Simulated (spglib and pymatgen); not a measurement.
SmTl: tetragonal, a = 3.6440 Å, b = 3.6440 Å, c = 4.2518 Å, α = 90.00°, β = 90.00°, γ = 90.00°.

Problem. Give the spacings of the planes (-1 0 2) and (-2 3 1) and the angle between them.

Solution. d(-1 0 2) = 1.836 Å, d(-2 3 1) = 0.983 Å, angle between normals 61.9°; both lie in the zone [-2 -1 -1].

Problem. Give the spacings of the planes (311) and (322) and the angle between them.

Solution. d(311) = 1.112 Å, d(322) = 0.913 Å, angle between normals 17.6°; both lie in the zone [0 -1 1].

Problem. Compute d for (2 3 -1) and (-1 2 0) and their interplanar angle.

Solution. d(2 3 -1) = 0.983 Å, d(-1 2 0) = 1.630 Å, angle between normals 61.1°; both lie in the zone [217].

Coordinates from mp-2541 of the Materials Project (computed, not measured). By spglib and pymatgen, symprec 0.01 Å.
